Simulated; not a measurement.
**NaScSe2 (R-3m): ε∞ along x against volume**

The cell of NaScSe2 (R-3m) is scaled evenly and the response computed anew at each volume, on one mesh. The atoms keep their fractional positions. x, y and z are the Cartesian axes of the input cell.

It takes space group R-3m (No. 166, trigonal). The conventional cell has a = 3.919 Å, b = 3.919 Å, c = 20.708 Å, α = 90.00°, β = 90.00°, γ = 120.00°. Se on site c has 3 Sc at 2.72 Å and 3 Na at 2.98 Å as nearest neighbours. Sc on site b is surrounded by 6 Se at 2.72 Å. Na on site a is surrounded by 6 Se at 2.98 Å.

Method: PBEsol, independent particles, k-mesh 8×8×8 with interpolation inside its cells, Gaussian parameter 0.1 eV.

Launch of the response step: `dft run input.yaml --threads 4 --pin off --max-ram 8192MiB --backend cpu --events-out ev --progress --plain --runs-dir out`. The series took 13.8 min in all, on 4 threads of Intel(R) Xeon(R) Processor @ 2.50GHz (Skylake/Cascade Lake), on a shared host.

```tsv
V/V₀	V (Å³, primitive cell)	ε∞ along x
0.94	86.31	9.091
0.96	88.14	8.996
0.98	89.98	8.911
1.00	91.82	8.837
1.02	93.65	?
1.04	95.49	8.716
1.06	97.33	8.666
```

For small changes the quantity should be close to linear in ln V.

Working, on the rows shown:

| x = ln(V/V₀) | y = ε∞ along x |
| --- | --- |
| -0.0618754 | 9.091 |
| -0.040822 | 8.996 |
| -0.0202027 | 8.911 |
| 0 | 8.837 |
| 0.0392207 | 8.716 |
| 0.0582689 | 8.666 |

Means: x̄ = -0.0042351, ȳ = 8.8695. Σ(x − x̄)(y − ȳ) = -0.03759, Σ(x − x̄)² = 0.01073. Slope = -0.03759 / 0.01073 = -3.503; intercept = ȳ − slope · x̄ = 8.8547. The line misses the rows shown by up to 0.02, in a bent pattern, so a parabola y = c₀ + c₁x + c₂x² is fitted. The sums Σx = -0.025410484, Σx² = 0.01083668, Σx³ = -5.4996727e-05, Σx⁴ = 3.1495593e-05, Σy = 53.217, Σxy = -0.26296419 and Σx²y = 0.096264644 in the three normal equations give c₀ = 8.837, c₁ = -3.495, c₂ = 9.804; the parabola misses the rows by at most 0.001.

Problem. Predict the last column of the withheld row from the fit.

Solution. At x = 0.019803 the parabola gives y = 8.7716. The run gave 8.772, so the interpolation holds to the digits printed.

Between the rows on either side of x = 0 the slope is (8.772 − 8.911) / (0.019803 − (-0.020203)) = -3.475. So d ln ε∞/d ln V = -0.39 at V₀: ε∞ rises under slight compression. Excitons are left out and so are local fields; PBEsol gaps are as a rule too small. Spin-orbit coupling is left out.

[Logs are printed without paths, hosts, clocks, repeated set-up lines and the standing remarks that a program may print on its own settings, such as how far it seeks lower states.]
